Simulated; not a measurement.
Input for W(H)4(SiH3)2 (H10Si2W), SMILES [SiH3][WH4][SiH3], multiplicity 1, B3LYP-D3(BJ)/def2-SVP.

Input for the program:
```yaml
crystal:
  periodic: [false, false, false]
  atoms:
    - {symbol: W, position_ang: [0.57989893, -0.03077951, -0.02518179]}
    - {symbol: H, position_ang: [0.65510716, 1.68871825, 0.51720719]}
    - {symbol: H, position_ang: [1.88874729, -0.49768902, 1.16299346]}
    - {symbol: H, position_ang: [0.41252364, -1.74660636, -0.56344281]}
    - {symbol: H, position_ang: [1.81944058, 0.29478566, -1.32930857]}
    - {symbol: Si, position_ang: [-1.34865099, 0.62965272, -1.72811626]}
    - {symbol: H, position_ang: [-2.12444330, 1.90639794, -1.59511007]}
    - {symbol: H, position_ang: [-2.57219561, -0.21949137, -1.90429933]}
    - {symbol: H, position_ang: [-1.11985228, 0.79728508, -3.20264466]}
    - {symbol: Si, position_ang: [-1.25289159, -0.49128028, 1.84177879]}
    - {symbol: H, position_ang: [-0.92447696, -1.01572989, 3.20970402]}
    - {symbol: H, position_ang: [-2.37508885, -1.46164328, 1.62108572]}
    - {symbol: H, position_ang: [-2.15068593, 0.59444202, 2.35599223]}
basis:
  gaussian:
    orbitals: def2-SVP
hamiltonian:
  xc: b3lyp
  dispersion: d3bj
relax: {f_tol: 0.002, max_steps: 200}
```

Output:

```
WARN dft: RAYON_NUM_THREADS=1 ignored (pool sized by the plan → 1); use --threads N
Functional definition: B3LYP
integrals: 0.08 GiB planned
1253 factors; integrals over basis functions are off by at most 2.2e-4 eV
mean field: 0.54 GiB planned
mean field evaluation 1: about -17723.1353 eV, gradient 4.6e1 eV
mean field evaluation 2: about -17473.4422 eV, gradient 2.4e2 eV
mean field evaluation 4: about -17729.8073 eV, gradient 1.5e1 eV
mean field evaluation 8: about -17730.7955 eV, gradient 6.3e-1 eV
mean field evaluation 16: about -17730.8423 eV, gradient 1.5e-1 eV
mean field evaluation 32: about -17730.8472 eV, gradient 9.7e-6 eV
mean field evaluation 64: about -17729.1686 eV, gradient 2.1e1 eV
mean field evaluation 96: about -17729.1776 eV, gradient 1.2e1 eV
mean field evaluation 128: about -17730.8190 eV, gradient 3.1e-1 eV
mean field -17730.84718162 eV, -651.5966155245 hartree, gradient 6.2e-7 eV, S^2 0.000000; 10 other end points of the search recorded, 0 dependent functions left out
the calculation of the forces begins
reference -17730.84753247 eV, -651.5966284181 hartree; 26, 26 occupied and 92, 92 virtual orbitals, 1253 factors
relax step   1: F+E_penalty+E_count = -17731.45484323 eV  Δ(F+E_penalty+E_count) = +0.000e0 eV  max|allowed force component| = 4.786e0 eV/Å  Δτ_max = 0.0000 Å  (789 SCF iters, accepted)
[...]
the calculation of the forces begins
reference -17737.86028076 eV, -651.8543421643 hartree; 26, 26 occupied and 92, 92 virtual orbitals, 1253 factors
relax step  32: F+E_penalty+E_count = -17738.51401175 eV  Δ(F+E_penalty+E_count) = +3.916e-2 eV  max|allowed force component| = 6.550e-1 eV/Å  Δτ_max = 0.1993 Å  (36 SCF iters, rejected (line search))
these checks for a lower state are left out or cut short: starts, cluster_reference, orbital_swaps, neighbouring_geometries, increment
integrals: 0.08 GiB planned
1253 factors; integrals over basis functions are off by at most 5.4e-4 eV
mean field: 0.55 GiB planned
mean field -17737.86998694 eV, -651.8546988599 hartree, gradient 2.4e-5 eV, S^2 0.000000; 0 other end points of the search recorded, 0 dependent functions left out
the calculation of the forces begins
reference -17737.87031166 eV, -651.8547107932 hartree; 26, 26 occupied and 92, 92 virtual orbitals, 1253 factors
relax step  33: F+E_penalty+E_count = -17738.56595773 eV  Δ(F+E_penalty+E_count) = -1.279e-2 eV  max|allowed force component| = 2.993e-1 eV/Å  Δτ_max = 0.0953 Å  (31 SCF iters, accepted)
these checks for a lower state are left out or cut short: starts, cluster_reference, orbital_swaps, neighbouring_geometries, increment
integrals: 0.08 GiB planned
1253 factors; integrals over basis functions are off by at most 5.7e-4 eV
mean field: 0.55 GiB planned
mean field evaluation 384: about -17737.8736 eV, gradient 2.7e-5 eV
mean field -17737.87358816 eV, -651.8548312022 hartree, gradient 2.7e-5 eV, S^2 0.000000; 0 other end points of the search recorded, 0 dependent functions left out
the calculation of the forces begins
reference -17737.87391254 eV, -651.8548431230 hartree; 26, 26 occupied and 92, 92 virtual orbitals, 1253 factors
relax step  34: F+E_penalty+E_count = -17738.56929174 eV  Δ(F+E_penalty+E_count) = -3.334e-3 eV  max|allowed force component| = 2.428e-1 eV/Å  Δτ_max = 0.0524 Å  (32 SCF iters, accepted)
these checks for a lower state are left out or cut short: starts, cluster_reference, orbital_swaps, neighbouring_geometries, increment
integrals: 0.08 GiB planned
1253 factors; integrals over basis functions are off by at most 6.0e-4 eV
mean field: 0.55 GiB planned
mean field -17737.87836471 eV, -651.8550067375 hartree, gradient 8.4e-5 eV, S^2 0.000000; 0 other end points of the search recorded, 0 dependent functions left out
the calculation of the forces begins
reference -17737.87868946 eV, -651.8550186715 hartree; 26, 26 occupied and 92, 92 virtual orbitals, 1253 factors
relax step  35: F+E_penalty+E_count = -17738.57374192 eV  Δ(F+E_penalty+E_count) = -4.450e-3 eV  max|allowed force component| = 6.369e-2 eV/Å  Δτ_max = 0.0458 Å  (29 SCF iters, accepted)
these checks for a lower state are left out or cut short: starts, cluster_reference, orbital_swaps, neighbouring_geometries, increment
integrals: 0.08 GiB planned
1253 factors; integrals over basis functions are off by at most 6.0e-4 eV
mean field: 0.55 GiB planned
mean field -17737.87690782 eV, -651.8549531977 hartree, gradient 1.5e-5 eV, S^2 0.000000; 0 other end points of the search recorded, 0 dependent functions left out
the calculation of the forces begins
reference -17737.87723246 eV, -651.8549651279 hartree; 26, 26 occupied and 92, 92 virtual orbitals, 1253 factors
relax step  36: F+E_penalty+E_count = -17738.57311758 eV  Δ(F+E_penalty+E_count) = +6.243e-4 eV  max|allowed force component| = 1.609e-1 eV/Å  Δτ_max = 0.0385 Å  (32 SCF iters, rejected (line search))
these checks for a lower state are left out or cut short: starts, cluster_reference, orbital_swaps, neighbouring_geometries, increment
integrals: 0.08 GiB planned
1253 factors; integrals over basis functions are off by at most 6.1e-4 eV
mean field: 0.55 GiB planned
mean field -17737.87961885 eV, -651.8550528262 hartree, gradient 7.0e-5 eV, S^2 0.000000; 0 other end points of the search recorded, 0 dependent functions left out
the calculation of the forces begins
reference -17737.87994351 eV, -651.8550647571 hartree; 26, 26 occupied and 92, 92 virtual orbitals, 1253 factors
relax step  37: F+E_penalty+E_count = -17738.57536258 eV  Δ(F+E_penalty+E_count) = -1.621e-3 eV  max|allowed force component| = 5.991e-2 eV/Å  Δτ_max = 0.0187 Å  (30 SCF iters, accepted)
these checks for a lower state are left out or cut short: starts, cluster_reference, orbital_swaps, neighbouring_geometries, increment
integrals: 0.08 GiB planned
1253 factors; integrals over basis functions are off by at most 6.2e-4 eV
mean field: 0.55 GiB planned
mean field -17737.87953419 eV, -651.8550497151 hartree, gradient 7.0e-5 eV, S^2 0.000000; 0 other end points of the search recorded, 0 dependent functions left out
the calculation of the forces begins
reference -17737.87985879 eV, -651.8550616436 hartree; 26, 26 occupied and 92, 92 virtual orbitals, 1253 factors
relax step  38: F+E_penalty+E_count = -17738.57559716 eV  Δ(F+E_penalty+E_count) = -2.346e-4 eV  max|allowed force component| = 1.742e-2 eV/Å  Δτ_max = 0.0098 Å  (31 SCF iters, accepted)
these checks for a lower state are left out or cut short: starts, cluster_reference, orbital_swaps, neighbouring_geometries, increment
integrals: 0.08 GiB planned
1253 factors; integrals over basis functions are off by at most 6.3e-4 eV
mean field: 0.55 GiB planned
mean field -17737.87957172 eV, -651.8550510940 hartree, gradient 7.5e-5 eV, S^2 0.000000; 0 other end points of the search recorded, 0 dependent functions left out
the calculation of the forces begins
reference -17737.87989632 eV, -651.8550630229 hartree; 26, 26 occupied and 92, 92 virtual orbitals, 1253 factors
relax step  39: F+E_penalty+E_count = -17738.57565872 eV  Δ(F+E_penalty+E_count) = -6.157e-5 eV  max|allowed force component| = 7.930e-3 eV/Å  Δτ_max = 0.0033 Å  (30 SCF iters, accepted)
these checks for a lower state are left out or cut short: starts, cluster_reference, orbital_swaps, neighbouring_geometries, increment
integrals: 0.08 GiB planned
1253 factors; integrals over basis functions are off by at most 6.3e-4 eV
mean field: 0.55 GiB planned
mean field evaluation 416: about -17737.8795 eV, gradient 8.3e-4 eV
mean field -17737.87948226 eV, -651.8550478067 hartree, gradient 7.6e-6 eV, S^2 0.000000; 0 other end points of the search recorded, 0 dependent functions left out
the calculation of the forces begins
reference -17737.87980687 eV, -651.8550597356 hartree; 26, 26 occupied and 92, 92 virtual orbitals, 1253 factors
relax step  40: F+E_penalty+E_count = -17738.57566071 eV  Δ(F+E_penalty+E_count) = -1.983e-6 eV  max|allowed force component| = 1.130e-2 eV/Å  Δτ_max = 0.0062 Å  (28 SCF iters, accepted)
these checks for a lower state are left out or cut short: starts, cluster_reference, orbital_swaps, neighbouring_geometries, increment
integrals: 0.08 GiB planned
1253 factors; integrals over basis functions are off by at most 6.3e-4 eV
mean field: 0.55 GiB planned
mean field -17737.87955396 eV, -651.8550504414 hartree, gradient 1.1e-5 eV, S^2 0.000000; 0 other end points of the search recorded, 0 dependent functions left out
the calculation of the forces begins
reference -17737.87987853 eV, -651.8550623692 hartree; 26, 26 occupied and 92, 92 virtual orbitals, 1253 factors
relax step  41: F+E_penalty+E_count = -17738.57568465 eV  Δ(F+E_penalty+E_count) = -2.395e-5 eV  max|allowed force component| = 6.623e-3 eV/Å  Δτ_max = 0.0057 Å  (27 SCF iters, accepted)
these checks for a lower state are left out or cut short: starts, cluster_reference, orbital_swaps, neighbouring_geometries, increment
integrals: 0.08 GiB planned
1253 factors; integrals over basis functions are off by at most 6.3e-4 eV
mean field: 0.55 GiB planned
mean field -17737.87958464 eV, -651.8550515689 hartree, gradient 6.7e-5 eV, S^2 0.000000; 0 other end points of the search recorded, 0 dependent functions left out
the calculation of the forces begins
reference -17737.87990922 eV, -651.8550634969 hartree; 26, 26 occupied and 92, 92 virtual orbitals, 1253 factors
relax step  42: F+E_penalty+E_count = -17738.57568835 eV  Δ(F+E_penalty+E_count) = -3.692e-6 eV  max|allowed force component| = 3.102e-3 eV/Å  Δτ_max = 0.0013 Å  (23 SCF iters, accepted)
these checks for a lower state are left out or cut short: starts, cluster_reference, orbital_swaps, neighbouring_geometries, increment
integrals: 0.08 GiB planned
1253 factors; integrals over basis functions are off by at most 6.3e-4 eV
mean field: 0.55 GiB planned
mean field -17737.87961329 eV, -651.8550526219 hartree, gradient 1.6e-5 eV, S^2 0.000000; 0 other end points of the search recorded, 0 dependent functions left out
the calculation of the forces begins
reference -17737.87993788 eV, -651.8550645501 hartree; 26, 26 occupied and 92, 92 virtual orbitals, 1253 factors
relax step  43: F+E_penalty+E_count = -17738.57568984 eV  Δ(F+E_penalty+E_count) = -1.492e-6 eV  max|allowed force component| = 1.039e-3 eV/Å  Δτ_max = 0.0005 Å  (22 SCF iters, accepted)
integrals: 0.08 GiB planned
1253 factors; integrals over basis functions are off by at most 6.3e-4 eV
mean field: 0.55 GiB planned
mean field evaluation 448: about -17737.8796 eV, gradient 5.5e-4 eV
mean field -17737.87961329 eV, -651.8550526219 hartree, gradient 1.6e-5 eV, S^2 0.000000; 1 other end points of the search recorded, 0 dependent functions left out
the calculation of the forces begins
reference -17737.87993788 eV, -651.8550645501 hartree; 26, 26 occupied and 92, 92 virtual orbitals, 1253 factors
Total energy: -17738.57601442 eV, -651.8806448913 hartree
Atom 0 at     0.493670     0.233372     0.215567 Å, force     0.001039    -0.000620    -0.000938 eV/Å
Atom 1 at     0.204268     1.315981     1.507401 Å, force    -0.000077     0.000254     0.000399 eV/Å
Atom 2 at     1.452867    -1.170383     0.419401 Å, force    -0.000340     0.000748    -0.000001 eV/Å
Atom 3 at    -0.418052    -1.143219    -0.119334 Å, force    -0.000615    -0.000499     0.000230 eV/Å
Atom 4 at     0.999458     1.392677    -0.995165 Å, force     0.000067     0.000198     0.000098 eV/Å
Atom 5 at    -1.131032     0.314319    -1.710550 Å, force    -0.000055     0.000192     0.000183 eV/Å
Atom 6 at    -1.483249     1.719402    -2.090139 Å, force     0.000120    -0.000448     0.000102 eV/Å
Atom 7 at    -2.413221    -0.450623    -1.618586 Å, force    -0.000016     0.000169    -0.000323 eV/Å
Atom 8 at    -0.319488    -0.295845    -2.819959 Å, force     0.000196     0.000041    -0.000105 eV/Å
Atom 9 at    -1.453064    -0.169268     1.565222 Å, force    -0.000047    -0.000088     0.000504 eV/Å
Atom 10 at    -0.025904    -0.737707     1.983695 Å, force     0.000071     0.000125    -0.000438 eV/Å
Atom 11 at    -2.453500    -1.256227     1.354442 Å, force    -0.000236    -0.000258     0.000063 eV/Å
Atom 12 at    -1.965322     0.695583     2.668664 Å, force    -0.000107     0.000188     0.000225 eV/Å
Dipole moment:     0.055072     0.015729     0.282327 e Å
```

Self-consistency was reached.
